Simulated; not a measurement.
The band gap in a series of structures.

Cell A: ZrPbO3 (Pbam), 40 atoms in the cell, k-point mesh 6×4×3 on the run's own vectors.
```
CELL_PARAMETERS angstrom
     -5.96913     0.00000     0.00000
      0.00000     0.00000    -8.28443
      0.00000   -11.88995     0.00000
ATOMIC_POSITIONS crystal
  Pb 0.29855 0.00000 0.86931
  Pb 0.70145 0.00000 0.13069
  Pb 0.79855 0.00000 0.63069
  Pb 0.20145 0.00000 0.36931
  Pb 0.30738 0.50000 0.87486
  Pb 0.69262 0.50000 0.12514
  Pb 0.80738 0.50000 0.62514
  Pb 0.19262 0.50000 0.37486
  Zr 0.76089 0.74965 0.87650
  Zr 0.23911 0.74965 0.12350
  Zr 0.26089 0.25035 0.62350
  Zr 0.73911 0.25035 0.37650
  Zr 0.23911 0.25035 0.12350
  Zr 0.76089 0.25035 0.87650
  Zr 0.73911 0.74965 0.37650
  Zr 0.26089 0.74965 0.62350
  O  0.70375 0.00000 0.90246
  O  0.29625 0.00000 0.09754
  O  0.20375 0.00000 0.59754
  O  0.79625 0.00000 0.40246
  O  0.72619 0.50000 0.84509
  O  0.27381 0.50000 0.15491
  O  0.22619 0.50000 0.65491
  O  0.77381 0.50000 0.34509
  O  0.97004 0.77890 0.73974
  O  0.02996 0.77890 0.26026
  O  0.47004 0.22110 0.76026
  O  0.52996 0.22110 0.23974
  O  0.02996 0.22110 0.26026
  O  0.97004 0.22110 0.73974
  O  0.52996 0.77890 0.23974
  O  0.47004 0.77890 0.76026
  O  0.50000 0.70612 0.00000
  O  0.00000 0.29388 0.50000
  O  0.50000 0.29388 0.00000
  O  0.00000 0.70612 0.50000
  O  0.00000 0.73098 0.00000
  O  0.50000 0.26902 0.50000
  O  0.00000 0.26902 0.00000
  O  0.50000 0.73098 0.50000
```

Cell B: ZrPbO3 (R3c), 10 atoms in the cell; this is a structure built by hand that this text hasn't matched to a measured one, k-point mesh 8×8×8 on the run's own vectors.
```yaml
crystal:
  lattice:
    - [-2.95584, 5.11967, 0.00000]
    - [-5.91168, 0.00000, 0.00000]
    - [-2.95584, 1.70656, 4.89944]
  atoms:
    - { symbol: Pb, position: [0.28774, 0.28774, 0.13677] }
    - { symbol: Pb, position: [0.78774, 0.78774, 0.63677] }
    - { symbol: Zr, position: [0.01488, 0.01488, 0.95535] }
    - { symbol: Zr, position: [0.51488, 0.51488, 0.45535] }
    - { symbol: O, position: [0.29765, 0.21475, 0.75234] }
    - { symbol: O, position: [0.21475, 0.73526, 0.75234] }
    - { symbol: O, position: [0.73526, 0.29765, 0.75234] }
    - { symbol: O, position: [0.23526, 0.71475, 0.25234] }
    - { symbol: O, position: [0.71475, 0.79765, 0.25234] }
    - { symbol: O, position: [0.79765, 0.23526, 0.25234] }
```

All numbers come from an electronic-structure code, plane waves with PAW, the program's default PAW set, cutoff 500 eV. The structures are at rest with PBE; other levels are single points on them. Neutral cells; Fermi-Dirac smearing of at most 0.05 eV in the solids, energies taken to zero width. The lattices are those relaxed with PBE, so at other levels the solids can be strained. Larger cells are relaxed from a start prepared with the learned potential CHGNet, on a coarser mesh till forces fall under 0.03 eV/Å, which some starts already meet. No structure search was made; lower ones may exist. The runs are scalar-relativistic, without spin-orbit coupling. A dispersion term ran beside these levels; it doesn't touch the electrons. Gaps are highest filled to lowest empty Kohn-Sham level on the run's k-point mesh, states of defects and surfaces included; edges off the mesh make the true gap smaller, and under 0.08 eV counts as none; a gap is called direct where the least direct separation is within 0.02 eV of it.

Q: Give the band gap (eV) at the level r2SCAN, cell by cell.

A: 
```csv
system,r2SCAN
A,3.25
B,3.49 (direct)
```

With r2SCAN the value of B exceeds that of A by 0.24 eV.
